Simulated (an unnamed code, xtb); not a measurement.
One start, two levels: [Si(Me)Cl3]+, start shape: trigonal monopyramidal, Cl at the apex.

```xyz
8

C      0.8175    -0.7112    -0.0574
Si    -0.7950     0.2711    -0.2679
Cl    -2.4051    -0.1711     0.8739
Cl    -0.9018     1.7592    -1.6338
Cl    -0.1700     1.5961     1.1268
H      1.6440    -0.2251    -0.5682
H      1.0874    -0.8047     0.9907
H      0.7232    -1.7142    -0.4641
```
Charge +1, spin multiplicity 2.

With GFN2-xTB (xtb) the first stationary point (minimum) lies 24.9 kcal/mol below the start; the intended bonds are there, in a shape that is four-coordinate with largest angles of 116° and 116°; point group C3v.

Problem. What does PBE0/def2-TZVP, unrestricted as run in the unnamed code give from the same start?

Solution. The same connectivity: the first stationary point (minimum) lies 27.9 kcal/mol below the start; the intended bonds are there, in a shape that is four-coordinate with largest angles of 119° and 115°; point group Cs.
Bond lengths (Å): C1–Si2 1.819, C1–H6 1.092, C1–H7 1.094, C1–H8 1.094, Si2–Cl3 1.978, Si2–Cl4 2.110, Si2–Cl5 2.110; angles (°): Si2–C1–H6 111.0, Si2–C1–H7 109.1, Si2–C1–H8 109.1, H6–C1–H7 109.6, H6–C1–H8 109.6, H7–C1–H8 108.2, C1–Si2–Cl3 119.2, C1–Si2–Cl4 114.7, C1–Si2–Cl5 114.7, Cl3–Si2–Cl4 111.5, Cl3–Si2–Cl5 111.6, Cl4–Si2–Cl5 78.1. GFN2-xTB: This xTB method has no spin polarisation; the multiplicity only sets the occupations.
PBE0: Another start of this set ends 3.85 kcal/mol lower at this level (four-coordinate with largest angles of 117° and 117°; that end against this one: C–Si 2.15 against 1.82 Å; Cl–Si 1.98 against 1.98/2.11 Å; sorted bond angles differing by up to 38°; Cl–Si–C–H torsions 60° against 44/59/77°, perhaps another electronic state; C3v).
PBE0: <S²> = 0.76. Bonds are judged by distance (1.2 times the sum of covalent radii, 1.32 for bridging hydrogen, 1.5 where pieces are held stiffly; atoms across a flat four-ring of two O, N, S or halogen bridges, and doubly bridged s-block atoms, are not joined).
